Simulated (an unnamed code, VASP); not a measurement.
# CrCuO4: VASP beside the unnamed code, part 2 of 3

Wanted: the spread between two codes on one cell, functional and k mesh. The cell is taken from a series of VASP runs on this material, whose earlier steps may have relaxed, scaled or displaced it; both programs get it as it stands.

VASP 6.6.1 and the unnamed code.

So far. Step 2 (VASP: band structure, PBEsol with D3(BJ), DFT+U): Experiment finds antiferromagnetic order in this phase (below 8.2 K, arxiv:1106.0662), so this ferromagnetic run describes another state. Direct gaps are counted within one spin. The valence top and the conduction bottom belong to opposite spins.

### Step 3. The unnamed code: band structure, PBEsol with D3(BJ), DFT+U

Level of this step: the unnamed code beside VASP: Kohn-Sham DFT, plane waves, PBEsol with D3(BJ), DFT+U (unnamed code).

The unnamed code runs on its default PAW (the set named soft_2) files.

The same cell, functional, mesh and smearing now go to the unnamed code, which takes its cutoff from its data sets.

input.yaml reads:

```yaml
crystal:
  lattice:
    - [2.6986580618, -4.3113553314, 0.0]
    - [2.6986580618, 4.3113553314, 0.0]
    - [0.0, 0.0, 5.8064337581]
  atoms:
    - { symbol: Cr, position: [0.6313759221, 0.3686240779, 0.25], spin: -0.015 }
    - { symbol: Cr, position: [0.3686240779, 0.6313759221, 0.75], spin: -0.015 }
    - { symbol: Cu, position: [0.0, 0.0, 0.5], spin: -0.67 }
    - { symbol: Cu, position: [0.0, 0.0, 0.0], spin: -0.67 }
    - { symbol: O, position: [0.7446786813, 0.7805762232, 0.75], spin: -0.102 }
    - { symbol: O, position: [0.2553213187, 0.2194237768, 0.25], spin: -0.102 }
    - { symbol: O, position: [0.7805762232, 0.7446786813, 0.25], spin: -0.102 }
    - { symbol: O, position: [0.2194237768, 0.2553213187, 0.75], spin: -0.102 }
    - { symbol: O, position: [0.261520862, 0.738479138, 0.973727521], spin: -0.035 }
    - { symbol: O, position: [0.738479138, 0.261520862, 0.473727521], spin: -0.035 }
    - { symbol: O, position: [0.261520862, 0.738479138, 0.526272479], spin: -0.035 }
    - { symbol: O, position: [0.738479138, 0.261520862, 0.026272479], spin: -0.035 }
hamiltonian:
  xc: pbesol
  pseudopotentials: { kind: paw }
  dispersion: d3bj
  hubbard:
    sites:
      - { species: Cr, l: d, u_eff: 4.0 }
      - { species: Cu, l: d, u_eff: 4.0 }
magnetization:
  spin_polarized: true
kpoints:
  mp_grid: { grid: [5, 5, 4] }
  band_path:
    path:
      - [0.0, 0.0, 0.0]
      - [0.12653, 0.12653, 0.0]
      - [0.28469, 0.28469, 0.0]
      - [0.28469, 0.3756, 0.0]
      - [0.12653, 0.44471, 0.0]
      - [0.0, 0.5, 0.0]
      - [0.0, 0.5, 0.22727]
      - [0.0, 0.5, 0.45455]
      - [0.0949, 0.45853, 0.5]
      - [0.25306, 0.38942, 0.5]
      - [0.31632, 0.31632, 0.5]
      - [0.15816, 0.15816, 0.5]
      - [0.0, 0.0, 0.5]
      - [0.0, 0.0, 0.31818]
      - [0.0, 0.0, 0.09091]
      - [-0.04545, 0.04545, 0.0]
      - [-0.27273, 0.27273, 0.0]
      - [-0.5, 0.5, 0.0]
      - [-0.44471, 0.55529, 0.0]
      - [-0.3756, 0.6244, 0.0]
      - [-0.34795, 0.65205, 0.09091]
      - [-0.34795, 0.65205, 0.31818]
      - [-0.34795, 0.65205, 0.5]
      - [-0.41706, 0.58294, 0.5]
      - [-0.48618, 0.51382, 0.5]
      - [-0.5, 0.5, 0.36364]
      - [-0.5, 0.5, 0.13636]
      - [-0.04545, 0.04545, 0.5]
      - [-0.27273, 0.27273, 0.5]
      - [-0.5, 0.5, 0.5]
    npoints: 1
scf:
  occupations: { method: gaussian, width: 0.05 }
  n_extra_bands: 14
output:
  forces: true
  stress: true
  eigenvalues: true
```

Run with:

```bash
$ dft run input.yaml --threads 4 --pin off --max-ram 9216MiB --backend cpu --events-out ev --progress --plain --runs-dir out
```

Numbers of over 12 decimals in the logs are rounded to 6 here.

Output:

```text
Cr: projections on atomic orbitals take those of the free atom [Ne] 3s2 3p6 3d5 4s1, of charge +0.00 (hamiltonian.pseudopotentials.projection_atoms); the dataset's partial waves leave at most 7.0e-7 of an orbital's norm unspanned inside its sphere
Cu: projections on atomic orbitals take those of the free atom [Ne] 3s2 3p6 3d10 4s1, of charge +0.00 (hamiltonian.pseudopotentials.projection_atoms); the dataset's partial waves leave at most 2.0e-6 of an orbital's norm unspanned inside its sphere
O: projections on atomic orbitals take those of the free atom [He] 2s2 2p4, of charge +0.00 (hamiltonian.pseudopotentials.projection_atoms); the dataset's partial waves leave at most 1.9e-8 of an orbital's norm unspanned inside its sphere
scf.n_extra_bands = 14 over 57 filled bands (N_el = 114.0): the run solves 71 bands
Engine: dft, aarch64-unknown-linux-gnu
Pseudopotentials: kind: paw
Pseudopotential: Cr, paw, valence charge 14, recommended cutoff 420 eV (normal), Cr.paw
Pseudopotential: Cu, paw, valence charge 19, recommended cutoff 420 eV (normal), Cu.paw
Pseudopotential: O, paw, valence charge 6, recommended cutoff 420 eV (normal), O.paw
Functional definition: PBEsol
  exchange = pbesol_x
  correlation = pbesol_c
Crystal: 12 atoms, lattice volume = 135.114 Å³
Basis set: ecut = 420 eV, 2645 PW (Γ), exchange–correlation on 72×72×80 points (8 copies of the dense FFT grid, shifted against one another)
Bands: 71, of which v1, the nominal top of the filled ones, is band 57 counted from 1 (56 counted from 0)
Symmetry: 8 space group operations
Space group: Cmcm (ITA 63), of the structure as read, at distance tolerance 5.1e-5 Å
Magnetic group: BNS 63.457 (UNI 555), of the structure as read, at distance tolerance 5.1e-5 Å
k-points: 27 of 100
Non-local potential: Cr, projectors of the file, l = 0: 3, l = 1: 2, l = 2: 3, l = 3: 1
Non-local potential: Cu, projectors of the file, l = 0: 3, l = 1: 2, l = 2: 3, l = 3: 1
Non-local potential: O, projectors of the file, l = 0: 2, l = 1: 2, l = 2: 1
PAW form: soft (Blöchl's): semilocal exchange-correlation on the pseudo side does not see the compensation charge
PAW frozen core: Cr, regenerated for the run's functional, and the local potential with it (the file was generated under x = pbe(κ = 0.804, μ = 0.219515), c = pbe(β = 0.066725))
PAW frozen core: Cu, regenerated for the run's functional, and the local potential with it (the file was generated under x = pbe(κ = 0.804, μ = 0.219515), c = pbe(β = 0.066725))
PAW frozen core: O, regenerated for the run's functional, and the local potential with it (the file was generated under x = pbe(κ = 0.804, μ = 0.219515), c = pbe(β = 0.066725))
PAW one-centre angular grid: Cr, 590 points (default); XC on 64 Gauss nodes
PAW one-centre angular grid: Cu, 590 points (default); XC on 64 Gauss nodes
PAW one-centre angular grid: O, 110 points (default); XC on 64 Gauss nodes
Initial density: superposition of atomic densities (chi_scale 0.1, normalization cell, long waves kept (reshape's long-wave potential 0.05 eV rms))
Starting moments: Σ|m| = 1.918 μB on 12 of 12 sites
Initial wavefunctions: pseudopotential atomic-orbital guess
Functional: x = pbesol(κ = 0.804, μ = 0.123457), c = pbesol(β = 0.046)
SCF iter   1: F=—  HF=-24349.730068 eV  |F-HF|=—  |Δ(HF+E_count)|=         —  Δρ=8.06e-2 (↑8.06e-2 ↓4.71e-2)  dr2=1.85e1  dr2_m=1.12e0  M=-1.019 μB ∫|m|=1.084 μB  β_m=0.30  ethr=3.10e-3  ⟨swp⟩=5.9  Hψ=13431  notcnv=0  defer=9
preconditioner: auto → Kerker (q_TF=auto, 2.652 Å⁻¹)  [metal: Δε(μ)=0.008 eV  Ē_g=11.126 eV  σ=0.050 eV  W_gap=0.09  n_scr=44 (ndim 8)  ℏωp=28.9 eV  f_vac=0.038  D(μ)=8.00/eV (n_scr^D=76)]
spin=Collinear: Kerker preconditioning applied to the charge; magnetization (m = ρ↑ − ρ↓) channel mixes plain (no charge-response kernel on spin).
SCF iter   2: F=—  HF=-24347.920651 eV  |F-HF|=—  |Δ(HF+E_count)|=    1.81e0  Δρ=2.66e-2 (↑2.66e-2 ↓2.35e-2)  dr2=1.49e0  dr2_m=1.41e-1  M=-1.314 μB ∫|m|=1.394 μB  β_m=0.30  ethr=3.10e-3  ⟨swp⟩=2.4  Hψ=7422  notcnv=0  defer=482
SCF iter   3: F=—  HF=-24348.046412 eV  |F-HF|=—  |Δ(HF+E_count)|=   1.26e-1  Δρ=2.11e-2 (↑2.11e-2 ↓1.56e-2)  dr2=9.54e-1  dr2_m=6.06e-2  M=-1.584 μB ∫|m|=1.649 μB  β_m=0.30  ethr=1.30e-3  ⟨swp⟩=2.1  Hψ=5075  notcnv=0  defer=487
SCF iter   4: F=—  HF=-24348.281395 eV  |F-HF|=—  |Δ(HF+E_count)|=   2.35e-1  Δρ=1.61e-2 (↑1.61e-2 ↓9.01e-3)  dr2=3.65e-1  dr2_m=1.00e-1  M=-1.853 μB ∫|m|=1.922 μB  β_m=1.00  ethr=8.37e-4  ⟨swp⟩=2.1  Hψ=5731  notcnv=0  defer=487
SCF iter   5: F=—  HF=-24348.492291 eV  |F-HF|=—  |Δ(HF+E_count)|=   2.11e-1  Δρ=1.23e-2 (↑1.23e-2 ↓4.04e-3)  dr2=2.02e-1  dr2_m=4.32e-2  M=-2.000 μB ∫|m|=2.105 μB  β_m=0.30  ethr=3.20e-4  ⟨swp⟩=2.0  Hψ=5646  notcnv=0  defer=487
SCF iter   6: F=—  HF=-24348.639599 eV  |F-HF|=—  |Δ(HF+E_count)|=   1.47e-1  Δρ=1.25e-2 (↑1.25e-2 ↓3.45e-3)  dr2=1.95e-1  dr2_m=4.83e-2  M=-2.000 μB ∫|m|=2.114 μB  β_m=0.30  ethr=1.78e-4  ⟨swp⟩=2.0  Hψ=4126  notcnv=0  defer=484
SCF iter   7: F=—  HF=-24348.729658 eV  |F-HF|=—  |Δ(HF+E_count)|=   9.01e-2  Δρ=1.00e-2 (↑8.15e-3 ↓1.00e-2)  dr2=2.75e-1  dr2_m=4.77e-3  M=-2.000 μB ∫|m|=2.116 μB  β_m=0.30  ethr=1.71e-4  ⟨swp⟩=2.1  Hψ=5895  notcnv=0  defer=486
SCF iter   8: F=—  HF=-24348.721811 eV  |F-HF|=—  |Δ(HF+E_count)|=   7.85e-3  Δρ=5.51e-3 (↑2.90e-3 ↓5.51e-3)  dr2=8.02e-3  dr2_m=1.99e-2  M=-2.000 μB ∫|m|=2.126 μB  β_m=0.30  ethr=1.71e-4  ⟨swp⟩=2.0  Hψ=5990  notcnv=0  defer=486
SCF iter   9: F=—  HF=-24348.763214 eV  |F-HF|=—  |Δ(HF+E_count)|=   4.14e-2  Δρ=4.69e-3 (↑2.50e-3 ↓4.69e-3)  dr2=6.29e-3  dr2_m=1.51e-2  M=-2.000 μB ∫|m|=2.130 μB  β_m=0.30  ethr=7.04e-6  ⟨swp⟩=2.0  Hψ=6079  notcnv=0  defer=486
SCF iter  10: F=—  HF=-24348.784004 eV  |F-HF|=—  |Δ(HF+E_count)|=   2.08e-2  Δρ=3.97e-3 (↑3.97e-3 ↓3.15e-3)  dr2=3.52e-3  dr2_m=1.49e-2  M=-2.000 μB ∫|m|=2.134 μB  β_m=0.30  ethr=5.52e-6  ⟨swp⟩=1.5  Hψ=4111  notcnv=0  defer=486
[...]
spin-set hold released at iteration 12 (site moments contracting): the magnetisation degrees of freedom join the quasi-Newton model from the next iteration; the mixer history was flushed
[...]
SCF iter  14: F=—  HF=-24348.819953 eV  |F-HF|=—  |Δ(HF+E_count)|=   9.12e-3  Δρ=7.58e-4 (↑6.74e-4 ↓7.58e-4)  dr2=9.27e-4  dr2_m=4.68e-4  M=-2.000 μB ∫|m|=2.137 μB  β_m=0.60  ethr=1.08e-6  ⟨swp⟩=2.4  Hψ=6766  notcnv=0  defer=487
SCF iter  15: F=—  HF=-24348.820180 eV  |F-HF|=—  |Δ(HF+E_count)|=   2.27e-4  Δρ=7.31e-4 (↑7.31e-4 ↓3.30e-4)  dr2=1.56e-3  dr2_m=6.91e-5  M=-2.000 μB ∫|m|=2.136 μB  β_m=0.51  ethr=8.13e-7  ⟨swp⟩=2.0  Hψ=6900  notcnv=0  defer=487
SCF iter  16: F=—  HF=-24348.819923 eV  |F-HF|=—  |Δ(HF+E_count)|=   2.56e-4  Δρ=2.16e-4 (↑1.69e-4 ↓2.16e-4)  dr2=2.08e-4  dr2_m=3.71e-6  M=-2.000 μB ∫|m|=2.135 μB  β_m=0.63  ethr=8.13e-7  ⟨swp⟩=2.0  Hψ=5127  notcnv=0  defer=487
SCF iter  17: F=—  HF=-24348.819961 eV  |F-HF|=—  |Δ(HF+E_count)|=   3.76e-5  Δρ=2.92e-4 (↑2.92e-4 ↓1.74e-4)  dr2=2.00e-4  dr2_m=5.41e-6  M=-2.000 μB ∫|m|=2.133 μB  β_m=0.67  ethr=1.83e-7  ⟨swp⟩=2.1  Hψ=5028  notcnv=0  defer=488
SCF iter  18: F=—  HF=-24348.819956 eV  |F-HF|=—  |Δ(HF+E_count)|=   4.34e-6  Δρ=9.24e-5 (↑6.14e-5 ↓9.24e-5)  dr2=4.63e-5  dr2_m=1.56e-6  M=-2.000 μB ∫|m|=2.133 μB  β_m=0.63  ethr=1.75e-7  ⟨swp⟩=2.0  Hψ=5127  notcnv=0  defer=488
SCF iter  19: F=—  HF=-24348.819949 eV  |F-HF|=—  |Δ(HF+E_count)|=   7.47e-6  Δρ=4.06e-5 (↑2.71e-5 ↓4.06e-5)  dr2=6.32e-6  dr2_m=6.09e-7  M=-2.000 μB ∫|m|=2.132 μB  β_m=0.70  ethr=4.06e-8  ⟨swp⟩=2.0  Hψ=5033  notcnv=0  defer=488
SCF iter  20: F=—  HF=-24348.819949 eV  |F-HF|=—  |Δ(HF+E_count)|=   3.11e-7  Δρ=3.00e-5 (↑2.82e-5 ↓3.00e-5)  dr2=3.53e-6  dr2_m=4.07e-7  M=-2.000 μB ∫|m|=2.131 μB  β_m=0.85  ethr=5.54e-9  ⟨swp⟩=2.0  Hψ=5034  notcnv=0  defer=488
SCF iter  21: F=—  HF=-24348.819950 eV  |F-HF|=—  |Δ(HF+E_count)|=   7.46e-7  Δρ=1.38e-5 (↑1.38e-5 ↓4.74e-6)  dr2=3.26e-7  dr2_m=6.65e-8  M=-2.000 μB ∫|m|=2.131 μB  β_m=0.93  ethr=3.10e-9  ⟨swp⟩=2.0  Hψ=5127  notcnv=0  defer=488
SCF iter  22: F=—  HF=-24348.819950 eV  |F-HF|=—  |Δ(HF+E_count)|=   1.23e-7  Δρ=9.49e-6 (↑9.49e-6 ↓3.40e-6)  dr2=2.14e-7  dr2_m=2.20e-8  M=-2.000 μB ∫|m|=2.130 μB  β_m=0.96  ethr=2.86e-10  ⟨swp⟩=2.0  Hψ=5150  notcnv=0  defer=488
SCF iter  23: F=-24348.819950 eV  HF=-24348.819950 eV  |F-HF|=4.45e-9  |Δ(HF+E_count)|=   2.54e-8  Δρ=2.52e-6 (↑2.46e-6 ↓2.52e-6)  dr2=1.17e-8  dr2_m=4.95e-9  M=-2.000 μB ∫|m|=2.130 μB  ethr=8.77e-11  ⟨swp⟩=8.5  Hψ=15324  notcnv=0
SCF 1 converged in 23 iterations: F = -24348.819950 eV  dr2 = 1.17e-8
  greatest PAW one-centre occupation: 1.000 electrons in one spin orbital (limit 2), on the Cr atom at site 1 (counted from 0), in its partial waves of l = 0
NSCF: frozen V_eff on 30 k-points
SCF converged after 23 iterations
Magnetization: -2.0000 μB (56.0000 up, 58.0000 down)
Absolute magnetization: 2.1226 μB (∫|ρ↑−ρ↓|, with the PAW one-centre terms)
Spin contamination: 0.0078 ħ² per cell (⟨S²⟩ above its minimum at these occupations)
Per-site moments (μB) at R_I (Å): [(-0.00195623, 0.657474), (-0.00195623, 0.657474), (-0.641056, 0.801199), (-0.641056, 0.801199), (-0.108756, 0.710392), (-0.108756, 0.710392), (-0.108756, 0.710392), (-0.108756, 0.710392), (-0.035581, 0.657474), (-0.035581, 0.657474), (-0.035581, 0.657474), (-0.035581, 0.657474)]
Free energy (F): -24348.819950 eV
Harris-Foulkes:  -24348.819950 eV  (|F-HF|=4.45e-9)
Internal energy: -24348.819950 eV  (E = F + TS)
E sigma→0 (E₀):  -24348.819950 eV
Fermi energy:    7.289434 eV
--- Per-component energies (eV) ---
  E_band       = -1818.732575
  E_kinetic    = 2659.138887
  E_local      = -17883.899629  (includes V_loc(G=0)·N_el)
  E_nonlocal   = 1324.627122
  E_hartree    = 7536.116466
  E_xc         = -1027.927508
  E_vxc        = -1320.158332  (∫ρ·V_xc dr)
  E_hubbard    = 11.196619  (on-site DFT+U / exact-exchange correction)
  E_vhub       = -32.279356  (the Hubbard potential's part of the band-sum identity)
  E_paw        = -6792.161758  (= ΣΔE_a)
  E_vpaw       = -1638.413230  (= ΣTr[D̂ρ^β])
  E_aug_tail   = 0.020654  (compensation charges beyond the density's cutoff)
  E_ewald      = -10174.983546
  E_disp       = -1.961965  (pairwise vdW)
  E_core_change = 1.014707  (= ΣΔE_core)
  E_smearing   = -0.000000  (= −TS)
  E_closure    = -0.000000  (closes the sum)
  Σ components = -24348.819950   (vs F -24348.819950, Δ=0.00e0)
--- Forces (eV/Å), atoms counted from 1 ---
  atom   1  Cr     0.00000000    -0.12928144    -0.00000000
  atom   2  Cr     0.00000000     0.12928144     0.00000000
  atom   3  Cu    -0.00000000     0.00000000     0.00000000
  atom   4  Cu    -0.00000000     0.00000000     0.00000000
  atom   5  O     -0.34030292     0.08139800     0.00000000
  atom   6  O      0.34030292    -0.08139800    -0.00000000
  atom   7  O     -0.34030292    -0.08139800     0.00000000
  atom   8  O      0.34030292     0.08139800    -0.00000000
  atom   9  O      0.00000000    -0.22897191    -0.13070086
  atom  10  O      0.00000000     0.22897191    -0.13070086
  atom  11  O      0.00000000    -0.22897191     0.13070086
  atom  12  O      0.00000000     0.22897191     0.13070086
  max |Σ_I F_I| component: 2.78e-17 eV/Å
--- Stress (GPa, compression-positive) ---
        0.422216       0.000000       0.000000
        0.000000       0.448483       0.000000
        0.000000       0.000000       0.847678
  P = ⅓ Tr σ = 0.5728 GPa (5.728 kbar)
--- Band table (eV; the first three rows and the last of 54) ---
  k-point 0 ↑: bands = [... 53 lower, 5.8109, 6.0463, 6.1811, 7.7916, 7.7954, 8.3593, 9.1794, 9.4337, ... 10 higher]
  k-point 1 ↑: bands = [... 53 lower, 5.8398, 6.0136, 6.1388, 7.7529, 7.7708, 8.5241, 9.1068, 9.4356, ... 10 higher]
  k-point 2 ↑: bands = [... 53 lower, 5.9326, 5.9702, 5.9702, 7.7238, 7.7238, 8.8713, 8.8713, 9.4976, ... 10 higher]
  k-point 26 ↓: bands = [... 53 lower, 5.5866, 5.9966, 5.9966, 6.2744, 6.2744, 9.0405, 9.0405, 9.0794, ... 10 higher]
Occupation matrices written to <dir>
```

Run time: 27 s. Hardware: 4 threads of Arm Neoverse V2, shared host; peak memory 0.91 GiB.

Reading the cycles: dr2 is the Hartree energy of the density residual (eV), the measure of convergence; HF is the Harris–Foulkes estimate of the energy, which meets the free energy F at convergence.

### Step 4. Differences

Known differences besides the potentials themselves: U acts on the PAW sphere in VASP and on atomic orbitals in the unnamed code, so only states and trends compare; the data sets hold 114 valence electrons in the unnamed code (default PAW (the set named soft_2) files) and 94 in VASP; the cutoff is 420 eV in the unnamed code and 520 eV in VASP; the unnamed code makes its cores anew for this functional, VASP keeps those of its PBE data sets; site moments are counted in spheres of each program's own size. Total energies have different zeros and are not compared.

Both answers:

```tsv
quantity	unnamed code	VASP	difference
pressure (GPa)	0.57	-0.01	+0.58
pressure without the unnamed code's Pulay correction (GPa)	-0.23	-0.01	-0.22
total moment (μB)	-2.00	-2.00	0.00
moment on Cu3 (μB)	-0.64	-0.67	+0.03
moment on Cu4 (μB)	-0.64	-0.67	+0.03
moment on O5 (μB)	-0.11	-0.10	-0.01
moment on O6 (μB)	-0.11	-0.10	-0.01
moment on O7 (μB)	-0.11	-0.10	-0.01
moment on O8 (μB)	-0.11	-0.10	-0.01
```

At this near-relaxed geometry the largest component of a force difference is 336 meV/Å. VASP's last cycles still show a density residual of 3e-03, so its state may not be settled. The unnamed code's pressure holds a Pulay correction of 0.80 GPa; VASP's holds none.

### Step 5. The unnamed code: single point, PBEsol with D3(BJ), DFT+U

With cell and atoms fixed, the geometry can't cause a difference; cores, projectors, grids and the points listed under the comparison can.

The cell is taken from a series of VASP runs on this material, whose earlier steps may have relaxed, scaled or displaced it; both programs get it as it stands.

input.yaml, the sections that differ from step 3:

```yaml
kpoints:
  mp_grid: { grid: [7, 7, 6] }
scf:
  occupations: { method: gaussian, width: 0.05 }
  n_extra_bands: 9
# crystal, hamiltonian, magnetization, output: as in step 3
```

Output:

```text
[...]
k-point 1 ↑: bands = [... 53 lower, 5.8223, 6.0310, 6.1637, 7.7738, 7.7830, 8.4352, 9.1474, 9.4335, ... 5 higher]
  k-point 2 ↑: bands = [... 53 lower, 5.8663, 5.9909, 6.0994, 7.7336, 7.7538, 8.6358, 9.0485, 9.4436, ... 5 higher]
  k-point 63 ↓: bands = [... 53 lower, 5.5794, 6.0062, 6.0062, 6.2905, 6.2905, 9.0292, 9.0292, 9.0964, ... 5 higher]
Occupation matrices written to <dir>
[key lines of the parts left out:]
SCF converged after 26 iterations
Magnetization: -2.0000 μB (56.0000 up, 58.0000 down)
Free energy (F): -24348.819706 eV
Fermi energy:    7.301656 eV
P = ⅓ Tr σ = 0.5715 GPa (5.715 kbar)
```

It took 58 s on 4 threads; peak memory 1.4 GiB; 3.6 min of CPU time.

The run ends at a pressure of 0.57 GPa, with forces up to 0.35 eV/Å.

(Part 2 of 3 ends here.)

[Lines on the potential files, build, host, timing and source positions are cut from VASP's logs without a mark.]

[Logs are printed without paths, hosts, clocks, repeated set-up lines and the standing remarks that a program may print on its own settings, such as how far it seeks lower states.]

[Hosts, paths, dates, database ids (printed as entryN), source tags and the programs' standing remarks are cut or masked in the printed files.]
